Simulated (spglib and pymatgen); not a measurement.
```cif
data_Al4Pd10Y2
_chemical_formula_sum 'Y2 Al4 Pd10'
_space_group_name_H-M_alt 'I4/mmm'
_space_group_IT_number 139
_space_group_name_Hall '-I 4 2'
_cell_length_a 4.11088
_cell_length_b 4.11088
_cell_length_c 14.89017
_cell_angle_alpha 90.000
_cell_angle_beta 90.000
_cell_angle_gamma 90.000
loop_
_atom_site_label
_atom_site_type_symbol
_atom_site_symmetry_multiplicity
_atom_site_Wyckoff_symbol
_atom_site_fract_x
_atom_site_fract_y
_atom_site_fract_z
_atom_site_occupancy
Y1 Y 2 a 0.00000 0.00000 0.00000 1
Al1 Al 4 e 0.00000 0.00000 0.25331 1
Pd1 Pd 2 b 0.00000 0.00000 0.50000 1
Pd2 Pd 8 g 0.00000 0.50000 0.14482 1
```

Task: Compute the powder pattern for Cu Kα radiation (λ = 1.54184 Å).

Result: Simulated powder pattern, Cu Kα, λ = 1.54184 Å (kinematic, ideal powder, no thermal factors, no anomalous dispersion; the 30 strongest lines at most, above 1 %, up to 2θ = 90°):

| 2θ (°) | d (Å) | I/Imax (%) | hkl |
|---|---|---|---|
| 11.89 | 7.445 | 1.3 | (002) |
| 23.90 | 3.723 | 4.0 | (004) |
| 30.76 | 2.907 | 8.4 | (110) |
| 33.08 | 2.708 | 26 | (112) |
| 36.20 | 2.482 | 15 | (006) |
| 39.33 | 2.291 | 100 | (114) |
| 44.06 | 2.055 | 42 | (200) |
| 48.22 | 1.887 | 3.0 | (116) |
| 48.94 | 1.861 | 7.7 | (008) |
| 50.74 | 1.799 | 1.9 | (204) |
| 58.29 | 1.583 | 14 | (206) |
| 62.36 | 1.489 | 1.0 | (0 0 10) |
| 64.07 | 1.453 | 13 | (220) |
| 67.94 | 1.380 | 11 | (208) |
| 71.14 | 1.325 | 12 | (1 1 10) |
| 72.74 | 1.300 | 1.2 | (310) |
| 74.03 | 1.281 | 4.6 | (312) |
| 75.86 | 1.254 | 6.5 | (226) |
| 77.83 | 1.227 | 25 | (314) |
| 79.48 | 1.206 | 2.0 | (2 0 10) |
| 84.05 | 1.152 | 1.1 | (316) |
| 84.59 | 1.146 | 6.1 | (228) |
| 84.99 | 1.141 | 2.1 | (1 1 12) |

Structure: Materials Project mp-1078938, relaxed with DFT. By spglib and pymatgen, symprec 0.01 Å.
